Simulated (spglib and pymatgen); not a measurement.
## Ce2Ni12As7 in P-6

Space group P-6 (No. 174); a = b = 9.402 Å, c = 3.898 Å, α = β = 90.00°, γ = 120.00°

| atom | site | symmetry | x | y | z |
|---|---|---|---|---|---|
| Ce | 1a | -6.. | 0.0000 | 0.0000 | 0.0000 |
| Ce | 1d | -6.. | 0.3333 | 0.6667 | 0.5000 |
| Ni | 3j | m.. | 0.2841 | 0.3847 | 0.0000 |
| Ni | 3j | m.. | 0.3889 | 0.1822 | 0.0000 |
| Ni | 3k | m.. | 0.0476 | 0.2889 | 0.5000 |
| Ni | 3k | m.. | 0.5705 | 0.1221 | 0.5000 |
| As | 3j | m.. | 0.0680 | 0.4471 | 0.0000 |
| As | 3k | m.. | 0.2655 | 0.2259 | 0.5000 |
| As | 1e | -6.. | 0.6667 | 0.3333 | 0.0000 |

Problem. Can this crystal be polar, piezoelectric or chiral, and how many independent tensor components has it?

Solution. 
```
Property                                                                                Value
------------------------  -------------------------------------------------------------------
Point group                                                                                -6
Centre of inversion                                                                        no
Chiral (Sohncke) group                                                                     no
Spontaneous polarisation                                                            forbidden
Dielectric tensor                                       2 independent; non-zero ε11, ε22, ε33
Piezoelectric tensor                     2 independent; non-zero d11, d12, d16, d21, d22, d26
Elastic tensor            5 independent; non-zero C11, C12, C13, C22, C23, C33, C44, C55, C66
```

(Cartesian frame: a along x, b in the xy plane; Voigt indices.)

Structure: Materials Project mp-1191623, relaxed with DFT. (spglib and pymatgen; tolerance 0.01 Å.)
